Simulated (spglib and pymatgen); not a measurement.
```cif
data_Mg2Rh6
_chemical_formula_sum 'Mg2 Rh6'
_space_group_name_H-M_alt 'Imm2'
_space_group_IT_number 44
_space_group_name_Hall 'I 2 -2'
_cell_length_a 2.75707
_cell_length_b 8.71206
_cell_length_c 4.71380
_cell_angle_alpha 90.000
_cell_angle_beta 90.000
_cell_angle_gamma 90.000
loop_
_atom_site_label
_atom_site_type_symbol
_atom_site_symmetry_multiplicity
_atom_site_Wyckoff_symbol
_atom_site_fract_x
_atom_site_fract_y
_atom_site_fract_z
_atom_site_occupancy
Mg1 Mg 2 b 0.50000 0.00000 0.16578 1
Rh1 Rh 4 d 0.50000 0.24604 0.49453 1
Rh2 Rh 2 a 0.00000 0.00000 0.67850 1
```

Q: Which lines does a powder of this crystal give with Cu Kα1 radiation (λ = 1.54056 Å)?

A: Simulated powder pattern, Cu Kα1, λ = 1.54056 Å (kinematic, ideal powder, no thermal factors, no anomalous dispersion; the 30 strongest lines at most, above 1 %, up to 2θ = 90°):

```
2θ (°)  d (Å)  I/Imax (%)    hkl
------  -----  ----------  -----
20.37   4.356          14  (020)
21.42   4.146          26  (011)
34.08   2.629         6.6  (110)
36.30   2.472         5.6  (031)
37.77   2.380          34  (101)
38.15   2.357          11  (002)
41.42   2.178          39  (040)
43.29   2.089         100  (121)
43.63   2.073          56  (022)
45.32   1.999         4.7  (130)
52.07   1.755         4.7  (112)
56.24   1.634         2.3  (051)
57.29   1.607          19  (141)
57.57   1.600         6.2  (042)
59.75   1.546         1.3  (013)
60.69   1.525         2.0  (132)
67.75   1.382         1.3  (033)
67.94   1.379         8.5  (200)
68.70   1.365          16  (103)
72.15   1.308         1.7  (211)
72.50   1.303         2.1  (123)
76.15   1.249         2.2  (152)
76.84   1.240          17  (161)
77.08   1.236         9.7  (062)
80.68   1.190         2.3  (202)
81.63   1.178         2.3  (004)
82.80   1.165         9.8  (240)
83.51   1.157          19  (143)
84.30   1.148          16  (222)
85.24   1.138         5.5  (024)
```

The structure is the DFT-relaxed one (GGA, GGA+U or r2SCAN) of Materials Project entry mp-865611. Analysis: spglib and pymatgen, 0.01 Å.
